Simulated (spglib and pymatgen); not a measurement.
A powder of Rh3(PbS)2 is trigonal.

Simulated powder pattern, Cu Kα1, λ = 1.54056 Å (kinematic, ideal powder, no thermal factors, no anomalous dispersion; the 18 strongest lines at most, above 1 %, up to 2θ = 90°):

```tsv
2θ (°)	I/Imax (%)
19.08	35
21.89	50
31.02	53
31.28	46
36.56	28
38.29	100
38.72	36
44.63	86
48.95	15
50.06	13
50.41	17
55.34	19
64.66	30
65.25	24
77.71	13
77.98	28
78.53	16
81.97	15
```

Task: Assign Miller indices and find the cell.

Result: Centring R, a = b = 5.761 Å, c = 13.942 Å, α = β = 90.00°, γ = 120.00°. Lines: 19.08° (0003), 21.89° (0 1 -1 2), 31.02° (1 1 -2 0), 31.28° (1 0 -1 4), 36.56° (0 2 -2 1), 38.29° (2 0 -2 2), 38.72° (0006), 44.63° (0 2 -2 4), 48.95° (2 0 -2 5), 50.06° (1 2 -3 2), 50.41° (1 1 -2 6), 55.34° (2 1 -3 4), 64.66° (2 2 -4 0), 65.25° (2 0 -2 8), 77.71° (0 4 -4 2), 77.98° (2 2 -4 6), 78.53° (0 2 -2 10), 81.97° (4 0 -4 4). The structure behind the pattern has space group R-3m, hexagonal axes (No. 166); the lines alone need not fix it.

The structure is the DFT-relaxed one (GGA, GGA+U or r2SCAN) of Materials Project entry mp-15652. Analysis: spglib and pymatgen, 0.01 Å.
